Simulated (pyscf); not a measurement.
PySCF, gas phase, ωB97X-D3(BJ)/def2-SVP geometries.

Q: For the elementary gas-phase step H₃Si–SiH₂–Si(Cl)(Cl)–Cl (SMILES [SiH3][SiH2][Si](Cl)(Cl)Cl) + HCl (SMILES Cl) -> Cl–SiH(Cl)–Cl (SMILES Cl[SiH](Cl)Cl) + H₃Si–SiH₂–Cl (SMILES [SiH3][SiH2]Cl) (singlet surface; Si–Si, Cl–H broken, H–Si, Cl–Si formed), what barrier and reaction energy does ωB97M-D3(BJ)/def2-TZVP give, measured from the separated reactants?

A: ΔE‡ = 165.2 kJ/mol, ΔE = -85.3 kJ/mol. Zero-point energy shifts the barrier by +2.9 kJ/mol. It is a four-centre exchange, with an imaginary mode of 997i cm⁻¹. At the saddle there is also a short H–Si contact that neither side keeps. This is the saddle that the search found; another between the same sides may lie lower.
